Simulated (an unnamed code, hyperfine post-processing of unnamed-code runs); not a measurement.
# From spin density to shift: 19F in EuCuSeF

A spin-polarised calculation (DFT, PBEsol+U, plane-wave PAW, default files (PAW set soft_2), collinear spin, scalar-relativistic; the unnamed code) with all Eu moments parallel (S = 3.5 each) puts a spin density ρ↑ − ρ↓ of -0.08764 e/Å³, counted along the moments, at one F nucleus (bonded to 4 Eu at 2.50 Å). Take g = 2, spin-only moments and Θ = 0 K (a pure Curie law); γ/2π of 19F is 40.0776 MHz/T.

**Task.** Find the contact field, the hyperfine constant and the contact shift at 298 K and 380 K, supposing that the crystal is a paramagnet with these local moments at both.

1. A spin density ρ_s carries a moment density μB ρ_s, and the contact field is B_c = (2μ₀/3) μB ρ_s. For 1 e/Å³ that is 7.769 T, so B_c = -0.6809 T.

2. With H = A S·I summed over the ions, A = γB_c/(2πS) = 40.0776 × −0.6809 / 3.5 = -7.80 MHz.

3. In a field B0 the paramagnet reaches only a fraction of saturation, M/M_sat = g μB (S + 1) B0 / [3 k_B (T − Θ)]. At 298 K this is 6.7622e-03 per tesla, or 3.18 % at 4.7 T.

4. The shift is that fraction of B_c over B0, so B0 drops out: δ = -0.6809 × 6.7622e-03 × 10⁶ = -4600 ppm at 298 K.

5. At 380 K it scales by (298 − Θ)/(380 − Θ) = 0.784, to -3610 ppm.

6. The sign says that the spin at the nucleus is opposite to the Eu moments. Over this level and the 1 other of the session's ladder with the same moment and an open gap (any hybrids aside), the field runs from -1.05 to -0.681 T. The valence electrons alone give -0.997 T; the rest is the cores' response, which is the less certain part. Orbital and pseudocontact parts are not included.

Wall times in the study that this comes from, which may hold more runs than are used here (unnamed code, EuCuSeF, 8 atoms), all on 4 threads of Arm Neoverse V1, shared host:

| run | level | k-mesh | cutoff | runs | wall time |
| --- | --- | --- | --- | --- | --- |
| relaxation of atoms and fields at the nuclei | PBEsol+U, spin-polarised | 5×5×3 | 420 eV | 1 | 78 s |
| SCF and fields at the nuclei | PBEsol+U, spin-polarised | 6×6×3 | 420 eV | 2 | 27 to 30 s each |
| SCF and fields at the nuclei | PBEsol, spin-polarised | 6×6×3 | 420 eV | 1 | 18 s |
| SCF and fields at the nuclei | r2SCAN, spin-polarised | 6×6×3 | 500 eV | 1 | 42 s |
| SCF and fields at the nuclei | PBE0, spin-polarised | 4×4×2 | 420 eV | 1 | 1.7 min |
| SCF and fields at the nuclei (altered settings) | PBEsol+U+D4, spin-polarised | 6×6×3 | 420 eV | 1 | 16 s |

[Hosts, paths, dates, database ids (printed as entryN), source tags and the programs' standing remarks are cut or masked in the printed files.]
